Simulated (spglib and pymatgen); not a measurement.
# La2(TlSn)3 in Pmmm

Space group Pmmm (No. 47); a = 4.7894 Å, b = 4.8203 Å, c = 9.8075 Å, α = β = γ = 90.00°

```csv
atom,site,symmetry,x,y,z
La,2q,mm2,0.0000,0.0000,0.2581
Tl,1e,mmm,0.0000,0.5000,0.0000
Tl,1d,mmm,0.5000,0.0000,0.5000
Tl,1b,mmm,0.5000,0.0000,0.0000
Sn,2t,mm2,0.5000,0.5000,0.2550
Sn,1g,mmm,0.0000,0.5000,0.5000
```

List all atoms of the conventional cell.

8 atoms, in fractional coordinates:

| atom | x | y | z |
|---|---|---|---|
| La | 0.0000 | 0.0000 | 0.2581 |
| La | 0.0000 | 0.0000 | 0.7419 |
| Tl | 0.0000 | 0.5000 | 0.0000 |
| Tl | 0.5000 | 0.0000 | 0.5000 |
| Tl | 0.5000 | 0.0000 | 0.0000 |
| Sn | 0.5000 | 0.5000 | 0.2550 |
| Sn | 0.5000 | 0.5000 | 0.7450 |
| Sn | 0.0000 | 0.5000 | 0.5000 |

The structure is the DFT-relaxed one (GGA, GGA+U or r2SCAN) of Materials Project entry mp-1223249. Analysis: spglib and pymatgen, 0.01 Å.
